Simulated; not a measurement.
Seven cases of atomisation energy with Al to Br (electronic energies, kcal/mol); geometries: B3LYP-D3(BJ)/def2-TZVP. The cases were drawn at random from those of this class that have a high level and all functionals, leaving out states under which another spin lies or may lie. Left out are anions, K, Ca, elements past Kr, ionisation of Li, Na and Mg, pi-pi* triplets of linear molecules and other triplets made from a closed-shell parent. Runs that doubt their state, and full CI more than 15 mEh from coupled cluster, are set aside; a case stays where another high level and all functionals remain. AFQMC serves as high level only in triple zeta or larger, with a steady walk, a bar under 0.8 kcal/mol and agreement with other high levels or trials where they ran; where none ran, an unstable determinant or (outside 3d species) a high T1 diagnostic also bars it, so strongly correlated cases are thinned. No case was kept or dropped by the size of a functional's miss. High levels with a bar over 0.5 kcal/mol are left out too, and the seventh case lies inside the range of the six. Affinities count positive where energy is released, gaps as the second state minus the first. B3LYP is by the program in def2-TZVPD. High levels: P = CCSD(T)/CBS(cc-pV(T+d)Z,cc-pV(Q+d)Z) + [CCSDT(Q) - CCSD(T)]/cc-pV(D+d)Z + core + X2C; Q = CCSD(T)/CBS(cc-pVQZ,cc-pV5Z) + [CCSDT(Q) - CCSD(T)]/cc-pVQZ + [CCSDTQ - CCSDT(Q)]/cc-pVDZ; R = CCSD(T)/CBS(cc-pVTZ,cc-pVQZ) + [CCSDT(Q) - CCSD(T)]/cc-pVTZ; S = CCSD(T)/CBS(def2-TZVPP,def2-QZVPP) + [CCSDT(Q) - CCSD(T)]/def2-TZVPP. Open shells are spin-unrestricted; no spin-orbit coupling. Cores are frozen in correlated methods (noble-gas shells, and filled d and f shells in the p block). Rows without X2C or -DK are non-relativistic. CBS(X,Y): correlation extrapolated as X^-3, Hartree-Fock from the larger set (Q,5: extrapolated as (X+1)exp(-9√X)). A bracket is a step between two methods taken in the basis named. Functionals run without relativity, which enters their misses. 'core' is core correlation in cc-pwCVTZ (1s frozen past Ne), 'X2C' scalar relativity in cc-pVTZ-DK, both at CCSD(T). For partners of very few electrons the exact lower level stands in for a higher one. Spin-orbit terms, left out, reach several kcal/mol for Br and I, and more for heavier atoms. The restricted determinant of C2HCl2F (FC=C(Cl)Cl, singlet) is unstable towards broken spin symmetry in at least one set run. The spin of CH3AlCl ([CH3][Al][Cl], doublet) was assumed, and the state is the lowest solution found for it.

| case | B3LYP | level | high level |
|---|---|---|---|
| Ge2H5 (SMILES [GeH2][GeH3], doublet) | 392.9 | R | 397.6 |
| CH3AlCl (SMILES [CH3][Al][Cl], doublet) | 460.2 | P | 467.4 |
| C2HCl2F (1,1-dichloro-2-fluoroethene, SMILES FC=C(Cl)Cl) | 514.3 | P | 525.2 |
| CH5Ge (SMILES [CH2][GeH3], doublet) | 484.6 | R | 486.8 |
| BHSCl (SMILES [S]BCl, doublet) | 294.5 | P | 297.0 |
| GeBr (SMILES [Ge][Br], doublet) | 84.0 | Q | 84.3 |
| SiAsH4 (SMILES [SiH2][AsH2], doublet) | 345.0 | S | withheld |

Task: Fit a straight line from B3LYP to the high level over the first six rows by least squares, predict the seventh, and compare with the calculation.

Result: Means: B3LYP 371.75, high level 376.38. Sxx = 130094, Sxy = 132353, slope 1.0174, intercept -1.84 kcal/mol; residual standard deviation 3.0 kcal/mol. Seventh row: 1.0174·(345.0) -1.84 = 349.2 kcal/mol. The calculation gave 343.0 kcal/mol: the line differs from it by +6.2, B3LYP itself by +2.0.
